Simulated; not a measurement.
A set of related cells and their band gap.

Cell A: a sheet of composition SnSeS, 3 atoms, hexagonal cell of 3.79 Å (12.4 Å²), symmetry P3m1, 3.1 Å thick under 16 Å of vacuum, in-plane vectors relaxed; planes from bottom to top: Se | Sn | S, its two faces unlike (dipole correction applied); a model cell; spin state with PBE: run without spin, k-point mesh 12×12×1.
```xyz
3
Lattice="3.7860 0.0000 0.0000 -1.8930 3.2787 0.0000 0.0000 0.0000 19.0431" Properties=species:S:1:pos:R:3 pbc="T T T"
Sn     0.0000     2.1858     9.6177
S      1.8930     1.0929    11.0753
Se     0.0000     0.0000     8.0031
```

Cell B: a sheet of composition SnSeS, 3 atoms, hexagonal cell of 3.71 Å (11.9 Å²), symmetry P3m1, 3.3 Å thick under 16 Å of vacuum, in-plane vectors relaxed; planes from bottom to top: Se | Sn | S, its two faces unlike (dipole correction applied); a model cell; spin state with PBE: run without spin, k-point mesh 12×12×1.
```
CELL_PARAMETERS angstrom
      3.70612     0.00000     0.00000
     -1.85306     3.20959     0.00000
      0.00000     0.00000    19.21904
ATOMIC_POSITIONS crystal
  Sn 0.33333 0.66667 0.50500
  S  0.66667 0.33333 0.58761
  Se 0.66667 0.33333 0.41386
```

Computed with an electronic-structure code (plane waves, PAW), the program's default PAW set, cutoff 500 eV. The structures are at rest with PBE; other levels are single points on them. Neutral cells; Fermi-Dirac smearing of at most 0.05 eV in the solids, energies taken to zero width. The lattices are those relaxed with PBE, so at other levels the solids can be strained. The runs are scalar-relativistic, without spin-orbit coupling. A dispersion term ran beside these levels; it doesn't touch the electrons. Gaps are highest filled to lowest empty Kohn-Sham level on the run's k-point mesh, states of defects and surfaces included; edges off the mesh make the true gap smaller, and under 0.08 eV counts as none.

**Question.** Predict the band gap (eV) of each cell with r2SCAN.

**Answer.** 
| cell | r2SCAN |
|---|---|
| A | 1.26 |
| B | 0.42 |

With r2SCAN the value of A exceeds that of B by 0.84 eV.

The program is a quantum-chemistry and plane-wave code.
